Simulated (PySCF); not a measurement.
Gas-phase reaction: 3 SiHCl3 + 2 c-Si3H6 → 6 SiH2Cl + 3 SiHCl

Computed with PySCF and rigid-rotor harmonic-oscillator thermochemistry at 1 bar. † marks an energy on the PBE0/def2-TZVP geometry and frequencies; other levels use their own. MP2 freezes the core. 6-31G* has spherical d functions here. Open shells (unrestricted): SiH2Cl (multiplicity 2); the rest are closed-shell singlets. B3LYP is the form with VWN-RPA correlation. c-Si3H6, SiH2Cl, SiHCl: computed as isolated molecules; such fragments, hydroxides, amides, oligomers or adducts are transient or little studied in the gas. MP2 isn't extrapolated to the basis-set limit; its ΔH°(298 K) is 1276.2 kJ in def2-SVP and 1319.2 kJ in def2-TZVPP. The harmonic model lacks anharmonicity and excited electronic states, which grow with temperature; levels with a mode under 35 cm⁻¹ are left out.

| level | ΔE electronic, kJ | ΔH°(298 K), kJ | ΔS°(298 K), J/K | ΔG°(2500 K), kJ |
|---|---|---|---|---|
| B3LYP/6-31G* | 1176 | 1138 | 777 | -640 |
| BLYP/def2-TZVP† | 1113 | 1076 | 769 | -679 |
| HF/6-31G* | 945 | 906 | 795 | -922 |
| M06-2X/def2-TZVP† | 1251 | 1214 | 769 | -540 |
| MP2/def2-TZVPP† | 1357 | 1319 | 769 | -435 |
| PBE0/def2-QZVP† | 1309 | 1271 | 769 | -483 |
| PBE0/def2-SVP† | 1334 | 1297 | 769 | -458 |
| ωB97M-V/def2-TZVP† | 1322 | 1284 | 769 | -470 |
| ωB97X-V/def2-TZVP† | 1379 | 1341 | 769 | -413 |
ΔH° is lowest at HF/6-31G* and highest at ωB97X-V/def2-TZVP†. No reference value is set beside these.
